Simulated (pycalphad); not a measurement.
**Phase fractions of Mg-1.513Al-0.1402Li (wt.%)**

Source of the numbers: pycalphad with the COST 507 light-alloy database (1999); pressure 1 atm. The database dates from 1999; later assessments differ in places, in temperatures and in the compounds included. Amounts are mole fractions of atoms. Kinetics are ignored, which matters at the lower temperatures.

```json
[
 {"T (K)": "925", "liquid": "1.000", "hcp": "-", "ALLI": "-", "ALMG_GAMMA": "-"},
 {"T (K)": "900", "liquid": "0.088", "hcp": "0.912", "ALLI": "-", "ALMG_GAMMA": "-"},
 {"T (K)": "875", "liquid": "-", "hcp": "1.000", "ALLI": "-", "ALMG_GAMMA": "-"},
 {"T (K)": "450", "liquid": "-", "hcp": "1.000", "ALLI": "-", "ALMG_GAMMA": "-"},
 {"T (K)": "425", "liquid": "-", "hcp": "0.997", "ALLI": "0.003", "ALMG_GAMMA": "-"},
 {"T (K)": "400", "liquid": "-", "hcp": "0.993", "ALLI": "0.007", "ALMG_GAMMA": "-"},
 {"T (K)": "375", "liquid": "-", "hcp": "0.992", "ALLI": "0.008", "ALMG_GAMMA": "-"},
 {"T (K)": "350", "liquid": "-", "hcp": "0.986", "ALLI": "0.009", "ALMG_GAMMA": "0.005"}
]
```

Database names, with the compositions (at.%) that they take in these runs: ALLI: Al 51 Li 49; ALMG_GAMMA: Mg 59 Al 41.
